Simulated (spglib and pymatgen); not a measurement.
Space group R-3m, hexagonal axes (No. 166); a = 3.9549 Å, b = 3.9549 Å, c = 18.5063 Å, α = 90.00°, β = 90.00°, γ = 120.00°

```csv
atom,site,symmetry,x,y,z
Li,3b,-3m,0.0000,0.0000,0.5000
Gd,3a,-3m,0.0000,0.0000,0.0000
S,6c,3m,0.0000,0.0000,0.2493
```

### Question
List all atoms of the conventional cell.

### Answer
12 atoms, in fractional coordinates:

```tsv
atom	x	y	z
Li	0.0000	0.0000	0.5000
Li	0.3333	0.6667	0.1667
Li	0.6667	0.3333	0.8333
Gd	0.0000	0.0000	0.0000
Gd	0.3333	0.6667	0.6667
Gd	0.6667	0.3333	0.3333
S	0.0000	0.0000	0.2493
S	0.0000	0.0000	0.7507
S	0.3333	0.6667	0.4174
S	0.3333	0.6667	0.9160
S	0.6667	0.3333	0.0840
S	0.6667	0.3333	0.5826
```

Coordinates from mp-1222370 of the Materials Project (computed, not measured). By spglib and pymatgen, symprec 0.01 Å.
